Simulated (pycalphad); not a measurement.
Effect of Cu content in Ni-Cu

All values are pycalphad results on the COST 507 light-alloy database (1999) (1 atm), not direct measurements. The data set is of 1999 and partly superseded. Amounts are mole fractions of atoms. Kinetics are ignored, which matters at the lower temperatures.

Task: One of these alloys has its liquidus at 1644 K, its solidus at 1613 K, and holds fcc 1.00 at 750 K. Which?
A. Ni-58.8Cu (at.%)
B. Ni-88.2Cu (at.%)
C. Ni-29.4Cu (at.%)
D. Ni-14.7Cu (at.%)

Result: C, Ni-29.4Cu (at.%). The others: Ni-14.7Cu (at.%), liquidus 1685, solidus 1672; Ni-58.8Cu (at.%), liquidus 1556, solidus 1505; Ni-88.2Cu (at.%), liquidus 1426, solidus 1403
